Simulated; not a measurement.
# Quick settings and what they miss: LiGeN (P1, 6 atoms in the cell)

Self-consistent single point.

```
LiGeN
1.0
    3.01241     0.00000     0.00000
   -1.50621     2.60882     0.00000
    0.00000     0.00000     9.41946
Li Ge N
2 2 2
Cartesian
  1.47124   0.84395   7.00109
  0.03135   1.73259   2.18983
 -0.01479  -0.02252   4.71729
 -0.09786   0.03402   9.53929
  0.06885   1.69921   5.57747
  1.55363   0.93040   1.01613
```

Method of the run: PBEsol, default PAW files made with PBE (plane waves).

Base settings: basis.ecutwfc = 420 eV; kpoints.mp_grid.grid = 7 7 2; hamiltonian.xc = pbesol; hamiltonian.pseudopotentials = {kind: paw} (the program's default PAW files); scf.occupations.method = fixed.

Tight run (finer mesh or higher cutoff; not a proven limit): basis.ecutwfc: 420 eV → 590 eV; kpoints.mp_grid.grid: 7 7 2 → 10 10 3; scf.convergence.dr2_threshold: default (1e-07 eV) → 1e-09 eV. It gave top of the valence band (on the code's own zero) 7.84 eV; gap on the k-point mesh 1.14 eV; pressure 2.90 GPa; largest force (vector length) 2.690 eV/Å.

Quick runs, as changes from the base:
- A: the base itself
- B: basis.ecutwfc: 420 eV → 250 eV; kpoints.mp_grid.grid: 7 7 2 → 6 6 6; hamiltonian.xc: pbesol → lda; scf.occupations.method: fixed → fermi_dirac; scf.occupations.width: default → 0.272 eV [LDA (PW92)]
- C: kpoints.mp_grid.grid: 7 7 2 → 4 4 4; scf.occupations.method: fixed → fermi_dirac; scf.occupations.width: default → 0.5 eV
- D: basis.ecutwfc: 420 eV → 335 eV; kpoints.mp_grid.grid: 7 7 2 → 2 2 2; kpoints.mp_grid.shift: default → 0.5 0.5 0.5; scf.convergence.dr2_threshold: default (1e-07 eV) → 0.001 eV
- E: basis.ecutwfc: 420 eV → 335 eV; kpoints.mp_grid.grid: 7 7 2 → 6 6 6
- F: kpoints.mp_grid.grid: 7 7 2 → 3 3 3; hamiltonian.xc: pbesol → b3lyp [B3LYP]
- G: kpoints.mp_grid.grid: 7 7 2 → 3 3 3; hamiltonian.xc: pbesol → hse06 [HSE06]

Energies are extrapolated to zero smearing width, which holds to low order in the width alone.

Dashes: energy of B, F, G, another energy zero; gap of C, left out as unsure on this mesh or at this smearing; count of F, G, another kind of functional, whose work the count does not hold.

Gaps are read on each run's own mesh, which may miss the band edges.

† marks runs with another functional, U, potentials or spin treatment: their distance from the tight run is not a convergence error alone.

The count of work is k-points × plane waves × bands × iterations; it is no time. 

Pressures in the table are the program's without its Pulay estimate, at a fixed set of plane waves; the tight run's value above holds the estimate.

The starting cell comes from a database of computed structures (which also holds hypothetical and non-ambient phases and stackings), without a prior relaxation at this level. Its atoms were displaced at random from the sites of space group no. 186. In the base run, forces exceed 1 eV/Å.

| run | energy less tight (meV/atom) | pressure less tight (GPa) | largest miss in a force vector (eV/Å) | gap on the mesh less tight (eV) | count of work / tight |
|---|---|---|---|---|---|
| A | 2.9 | -0.29 | 0.002 | 0.224 | 0.17 |
| B† | – | -58.48 | 0.399 | 0.020 | 0.17 |
| C | 37.2 | 0.40 | 0.248 | – | 0.12 |
| D | -56.6 | -5.20 | 0.296 | 1.715 | 0.0077 |
| E | 41.2 | -3.95 | 0.025 | -0.003 | 0.29 |
| F† | – | 3.47 | 0.290 | 2.508 | – |
| G† | – | -0.38 | 0.487 | 1.888 | – |

Among the runs at the tight run's level, the energy misses run from 2.9 to 56.6 meV/atom.

Left out of this page: 1 run of the series outside the window shown, repeating another row's setting, or not comparable.

Keys are those of the program.
